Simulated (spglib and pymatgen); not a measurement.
NbCrP in Pnma

Space group Pnma (No. 62); a = 6.2885 Å, b = 3.5361 Å, c = 7.4214 Å, α = β = γ = 90.00°

```tsv
atom	site	symmetry	x	y	z
Nb	4c	.m.	0.0301	0.2500	0.6733
Cr	4c	.m.	0.1430	0.2500	0.0622
P	4c	.m.	0.2699	0.2500	0.3706
```

### Question
Generate every atomic position in the conventional cell.

### Answer
12 atoms, in fractional coordinates:

```tsv
atom	x	y	z
Nb	0.0301	0.2500	0.6733
Nb	0.4699	0.7500	0.1733
Nb	0.5301	0.2500	0.8267
Nb	0.9699	0.7500	0.3267
Cr	0.1430	0.2500	0.0622
Cr	0.3570	0.7500	0.5622
Cr	0.6430	0.2500	0.4378
Cr	0.8570	0.7500	0.9378
P	0.2301	0.7500	0.8706
P	0.2699	0.2500	0.3706
P	0.7301	0.7500	0.6294
P	0.7699	0.2500	0.1294
```

Coordinates from mp-20144 of the Materials Project (computed, not measured). Analysis: spglib and pymatgen, 0.01 Å.
